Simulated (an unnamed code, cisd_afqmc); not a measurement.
Species: AlCl2, charge 1, singlet. AlCl2+ (SMILES [Cl][Al+][Cl]).
B3LYP-D3(BJ)/def2-TZVP minimum from the unnamed code:
```
Al
Cl 1 2.0033
Cl 1 2.0033 2 180.00
```
Charge +1, spin multiplicity 1.

Total energies in cc-pV(D+d)Z, 16 correlated electrons, 15 frozen orbitals. Radicals and triplets start from unrestricted determinants; spin-orbit coupling is neglected. Cores are frozen in correlated methods. No relativity. AFQMC/CISD: phaseless, guided by CISD from CCSD amplitudes; bars are statistical, one sigma. Outlying blocks are dropped, and bars are widened where a walk drifts. Over all cases where full CI ran beside it in this data, AFQMC minus full CI had a median of +0.1 mEh and passed +0.4 mEh in a tenth of the cases. The spin of AlCl2+ ([Cl][Al+][Cl], singlet) was assumed, and the state is the lowest solution found for it.

```json
[
 {"method": "HF", "program": "unnamed code", "energy (Eh)": "-1160.76973", "minus CCSDT(Q) (mEh)": "352.88"},
 {"method": "MP2", "program": "unnamed code", "energy (Eh)": "-1161.08366", "minus CCSDT(Q) (mEh)": "38.94"},
 {"method": "CCSD", "program": "unnamed code", "energy (Eh)": "-1161.11165", "minus CCSDT(Q) (mEh)": "10.95"},
 {"method": "CCSD(T)", "program": "unnamed code", "energy (Eh)": "-1161.12095", "minus CCSDT(Q) (mEh)": "1.65"},
 {"method": "CCSDT(Q)", "program": "unnamed code", "energy (Eh)": "-1161.12261", "minus CCSDT(Q) (mEh)": "0.00"},
 {"method": "AFQMC/CISD", "program": "cisd_afqmc", "energy (Eh)": "-1161.1235 ± 0.0005", "minus CCSDT(Q) (mEh)": "-0.9 ± 0.5"}
]
```

Rough core times of the unnamed code's runs on a shared machine: CCSD(T) under 20 s, CCSDT(Q) 90 s.
